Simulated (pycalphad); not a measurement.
All values are pycalphad results on the COST 507 light-alloy database (1999) (1 atm), not direct measurements. The data set is of 1999 and partly superseded. Phase fractions are per mole of atoms.

Problem. Give the equilibrium state of Al-5.46Ce (at.%) at 477 °C.

Solution. FCC_A1, fraction 0.745, with <0.01 Ce at.%; AL11_CEND3L, fraction 0.255, with 21.4 Ce at.%.

Problem. Give the equilibrium state of Al-5.46Ce (at.%) at 652 °C.

Solution. 
```
T = 925.00 K, P = 101325 Pa, N = 1 mol of atoms
G = -47849 J/mol, H = 16874 J/mol, S = 69.97 J/(mol K)  (SER reference)
chemical potentials (J/mol): Al -37722, Ce -223190
phase             fraction      x(Al)      x(Ce)
LIQUID              0.8815     0.9669     0.0331
AL11_CEND3L         0.1185     0.7857     0.2143
```

Database names, with the compositions (at.%) that they take in these runs: AL11_CEND3L: Al 79 Ce 21. FCC_A1 is fcc.
